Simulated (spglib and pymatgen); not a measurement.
```cif
data_Bi4Ca8O2
_chemical_formula_sum 'Ca8 Bi4 O2'
_space_group_name_H-M_alt 'I4/mmm'
_space_group_IT_number 139
_space_group_name_Hall '-I 4 2'
_cell_length_a 4.75323
_cell_length_b 4.75323
_cell_length_c 16.53793
_cell_angle_alpha 90.000
_cell_angle_beta 90.000
_cell_angle_gamma 90.000
loop_
_atom_site_label
_atom_site_type_symbol
_atom_site_symmetry_multiplicity
_atom_site_Wyckoff_symbol
_atom_site_fract_x
_atom_site_fract_y
_atom_site_fract_z
_atom_site_occupancy
Ca1 Ca 4 e 0.00000 0.00000 0.33728 1
Ca2 Ca 4 c 0.00000 0.50000 0.00000 1
Bi1 Bi 4 e 0.00000 0.00000 0.14076 1
O1 O 2 b 0.00000 0.00000 0.50000 1
```

Which lines does a powder of this crystal give with Cu Kα1 radiation (λ = 1.54056 Å)?

Simulated powder pattern, Cu Kα1, λ = 1.54056 Å (kinematic, ideal powder, no thermal factors, no anomalous dispersion; the 30 strongest lines at most, above 1 %, up to 2θ = 90°):

```csv
2θ (°),I/Imax (%),hkl
19.41,62,(101)
21.47,34,(004)
24.71,80,(103)
26.50,72,(110)
28.65,23,(112)
32.46,20,(006)
32.96,13,(105)
34.36,100,(114)
37.82,56,(200)
42.37,14,(116)
42.70,26,(107)
42.86,18,(211)
43.91,23,(204)
45.71,33,(213)
50.68,22,(206)
51.03,7.2,(215)
54.56,19,(220)
58.35,22,(217)
59.19,11,(208)
59.31,9.9,(224)
60.77,7.4,(303)
61.66,14,(310)
62.54,16,(1 1 10)
64.94,10,(226)
65.01,12,(1 0 11)
66.09,30,(314)
73.85,8.7,(323)
77.74,15,(2 1 11)
84.00,8.7,(327)
87.66,13,(3 1 10)
```

Coordinates from mp-551873 of the Materials Project (computed, not measured). Analysis: spglib and pymatgen, 0.01 Å.
